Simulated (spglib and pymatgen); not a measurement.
This cell was written in a non-standard basis with a shifted origin.

```
AlNi4Ge
1.0
   -8.02125    -1.56423    -0.60701
    1.50762    -0.96931     5.96118
    7.33117     3.32568     5.18675
Al Ge Ni
2 2 8
Direct
  0.84885   0.53505   0.61846
  0.34885   0.25493   0.39858
  0.71884   0.24516   0.27834
  0.21884   0.54482   0.47868
  0.19770   0.21555   0.78681
  0.60317   0.91648   0.49135
  0.87096   0.20698   0.96864
  0.37096   0.58300   0.09262
  0.48277   0.92620   0.86123
  0.10317   0.87350   0.03433
  0.69770   0.57443   0.92793
  0.98277   0.86378   0.42365
```

Task: Reduce this cell to its standard setting and name the space group.

Result: Orthorhombic, point group mm2, Pearson symbol oP12; the primitive cell holds 12 atoms. Sites, in one of the equivalent choices of origin:

Space group Pmc2₁ (No. 26); a = 3.7677 Å, b = 7.2774 Å, c = 4.9551 Å, α = β = γ = 90.00°

```csv
atom,site,symmetry,x,y,z
Al,2b,m..,0.5000,0.1401,0.3118
Ni,2b,m..,0.5000,0.4688,0.4457
Ni,2a,m..,0.0000,0.0215,0.5661
Ni,2b,m..,0.5000,0.1880,0.8339
Ni,2a,m..,0.0000,0.3206,0.1606
Ge,2a,m..,0.0000,0.6498,0.1818
```

The structure is the DFT-relaxed one (GGA, GGA+U or r2SCAN) of Materials Project entry mp-1228880. Analysis: spglib and pymatgen, 0.01 Å.
